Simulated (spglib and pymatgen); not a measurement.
Simulated powder pattern, Co Kα, λ = 1.79026 Å (kinematic, ideal powder, no thermal factors, no anomalous dispersion; the 14 strongest lines at most, above 1 %, up to 2θ = 90°):

```
2θ (°)  I/Imax (%)
------  ----------
19.99           21
25.54           35
26.04           16
27.36           21
31.71           39
37.21           15
37.47           50
37.97          100
41.18           23
41.51           35
41.85           81
45.89           32
67.93           19
70.60           18
```

Task: Pick the candidate that matches the pattern.
A) Ho2Al, Pnma (No. 62), a = 6.5199 Å, b = 5.0614 Å, c = 9.3608 Å, α = β = γ = 90.00°
B) YHo, P-6m2 (No. 187), a = b = 3.6110 Å, c = 5.7992 Å, α = β = 90.00°, γ = 120.00°
C) HoAu, Pm-3m (No. 221), a = b = c = 3.5562 Å, α = β = γ = 90.00°
D) HoAl, Pbcm (No. 57), a = 5.7918 Å, b = 11.3329 Å, c = 5.5738 Å, α = β = γ = 90.00°

Result: D, HoAl, Pbcm (No. 57), a = 5.7918 Å, b = 11.3329 Å, c = 5.5738 Å, α = β = γ = 90.00°

Other candidates: HoAu, DFT-relaxed, Materials Project mp-11245; YHo, DFT-relaxed, Materials Project mp-1215900; Ho2Al, DFT-relaxed, Materials Project mp-16502.

Structure: Materials Project mp-1188420, relaxed with DFT. (spglib and pymatgen; tolerance 0.01 Å.)
